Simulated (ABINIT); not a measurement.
## Several settings converged on ZrO2 (I4mm, 3 atoms in the cell)

```xyz
3
Lattice="0.0000 2.5577 2.5577 2.5577 0.0000 2.5577 2.5577 2.5577 0.0000" Properties=species:S:1:pos:R:3 pbc="T T T"
Zr     0.0000     0.0000     0.0500
O      1.2789     1.2789     1.2789
O      3.8366     3.8366     3.8366
```

Base method: PBE, PAW (JTH v2.0 PBE PAW) (plane waves; ABINIT 10.0.3).

Base settings: pseudos = [Zr.GGA_PBE-JTH.xml, O.GGA_PBE-JTH.xml]; ecut = 24 Ha; pawecutdg = 48 Ha; pawxcdev = 0; occopt = 3; tsmear = 0.01 eV; ngkpt = 3 3 3; nshiftk = 1; shiftk = 0 0 0; potentials = JTH v2.0 PBE PAW.

The count of work is k-points × plane waves × bands × iterations; it is no time. Core times come from one kind of shared machine, to one figure; runs under 30 s give none.

**The cutoff for other potential files**

Level: DFT, PBE, plane waves, norm-conserving pseudopotentials (PseudoDojo nc-sr-05 PBE standard).

In this ladder: pseudos = [Zr.upf, O.upf]; pawecutdg = default; pawxcdev = default; potentials = PseudoDojo nc-sr-05 PBE standard.

The second cell is the first with its lattice scaled by 0.98.

The mesh stays at the base's, so the ladder's end is converged at best in this setting alone.

Only quantities that move along the ladder and can be compared are tabulated; the gap is left out on so coarse a mesh.

```csv
ecut,free energy less the last step's (meV/atom),energy of the compressed cell less the first (meV/atom),pressure (GPa),largest difference of a force vector from the last step's (eV/Å),count of work / last
19 Ha,2356.17,33.78,-105.62,0.126,0.100
23 Ha,806.52,13.29,-50.30,0.045,0.14
29 Ha,115.46,33.52,-11.57,0.006,0.20
36 Ha,6.42,31.54,-1.15,0.001,0.28
42 Ha,0.51,31.07,-0.14,0.000,0.35
50 Ha,0.31,31.09,-0.10,0.000,0.50
63 Ha,0.16,31.08,-0.10,0.000,0.70
84 Ha,0.00,31.08,-0.10,0.000,1.0
```

Coarsest ecut that holds the energy of the compressed cell less the first within 2 meV/atom of the last step, with all finer ones: 36 Ha, at 0.28 of the last step's count of work; the step before is off by 2.4 meV/atom.

Coarsest ecut that holds the pressure within 0.1 GPa of the last step, with all finer ones: 42 Ha, at 0.35 of the last step's count of work; the step before is off by 1.0 GPa.

Coarsest ecut that holds the forces within 0.005 eV/Å of the last step, with all finer ones: 36 Ha, at 0.28 of the last step's count of work; the step before is off by 0.006 eV/Å.

The energy difference between the two cells stays within 1 meV/atom of the last step's from 36 Ha on, the total only from 42 Ha on: much of the error is common to both cells and cancels.

At the lowest cutoff the pressure lies 106 GPa under the last step's, the usual sign of Pulay stress in an incomplete plane-wave basis.

**The relaxed cell against the cutoff**

On ZrO2 (Fm-3m, 3 atoms in the cell): atoms on their sites.

In this ladder: ionmov = 3; ntime = 40; tolmxf = 0.0002 Ha/bohr; optcell = 2; dilatmx = 1.08; ecutsm = 0.5 Ha. Moved along: pawecutdg.

The mesh stays at the base's, so the ladder's end is converged at best in this setting alone.

Only quantities that move along the ladder and can be compared are tabulated; the gap is left out on so coarse a mesh.

```csv
ecut,relaxed volume (Å³/atom),relaxation steps,core time / last (rough)
12 Ha,11.005,4,0.6
14 Ha,11.243,5,0.9
16 Ha,11.056,4,0.5
20 Ha,11.150,2,0.3
24 Ha,11.150,2,0.5
28 Ha,11.149,2,0.3
35 Ha,11.142,3,1
47 Ha,11.140,3,1
```

Coarsest ecut that holds the relaxed volume within 0.011 Å³/atom of the last step, with all finer ones: 20 Ha, at about 0.3 of the last step's time; the step before is off by 0.084 Å³/atom.

At the lowest cutoff the cell relaxes to a volume 1.2 % smaller than at the highest.

On the base run: the starting cell has typed, rounded lattice constants, without a prior relaxation at this level. Its lattice was rescaled by up to half a per cent. One atom was moved a little off its site on purpose.
